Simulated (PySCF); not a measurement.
Gas-phase reaction: 2 BF + 3 H2 + N2 + 4 F → 2 BF3.NH3

Method: PySCF energies plus ideal-gas RRHO corrections (1 bar). † marks an energy on the PBE0/def2-TZVP geometry and frequencies; other levels use their own. MP2 freezes the core. 6-31G* has spherical d functions here. Open shells (unrestricted): F (multiplicity 2, electronic degeneracy 6); the rest are closed-shell singlets. Spin-orbit splitting is ignored; it lowers the true energy and changes the entropy of F. B3LYP is the form with VWN-RPA correlation. Adducts (BF3.NH3) have no counterpoise correction, and HF, PBE, BLYP, B3LYP and PBE0 lack dispersion. BF3.NH3: computed as isolated molecules; such fragments, hydroxides, amides, oligomers or adducts are transient or little studied in the gas. MP2 isn't extrapolated to the basis-set limit; its ΔH°(298 K) is -2687.4 kJ in def2-SVP and -2721.9 kJ in def2-TZVPP. The harmonic model lacks anharmonicity and excited electronic states, which grow with temperature; levels with a mode under 35 cm⁻¹ are left out. Internal rotation in BF3.NH3 is treated as a harmonic vibration of one conformer, which makes the entropy rough.

ΔH° and ΔS° at 298 K: B3LYP/6-31G* -2622 kJ, -1021 J/K; B3LYP/def2-TZVP† -2573 kJ, -1024 J/K; HF/6-31G* -2059 kJ, -1029 J/K; HF/def2-TZVP† -2029 kJ, -1024 J/K; M06-2X/def2-TZVP† -2669 kJ, -1024 J/K; MP2/def2-TZVPP† -2722 kJ, -1024 J/K.

Problem. With the heat capacities included, give log10 K (1 bar) at 1000, 1200, 1800, 2000, 2500 K from B3LYP/6-31G*, B3LYP/def2-TZVP†, HF/6-31G*, HF/def2-TZVP†, M06-2X/def2-TZVP†, MP2/def2-TZVPP†.

Solution. 
| T (K) | B3LYP/6-31G* | B3LYP/def2-TZVP† | HF/6-31G* | HF/def2-TZVP† | M06-2X/def2-TZVP† | MP2/def2-TZVPP† |
|---|---|---|---|---|---|---|
| 1000 | 82.4 | 79.7 | 52.4 | 51.3 | 84.7 | 87.5 |
| 1200 | 59.4 | 57.2 | 34.3 | 33.5 | 61.4 | 63.7 |
| 1800 | 21.4 | 19.8 | 4.3 | 4.1 | 22.6 | 24.2 |
| 2000 | 13.8 | 12.4 | -1.6 | -1.8 | 14.9 | 16.3 |
| 2500 | 0.3 | -0.9 | -12.3 | -12.2 | 1.1 | 2.3 |
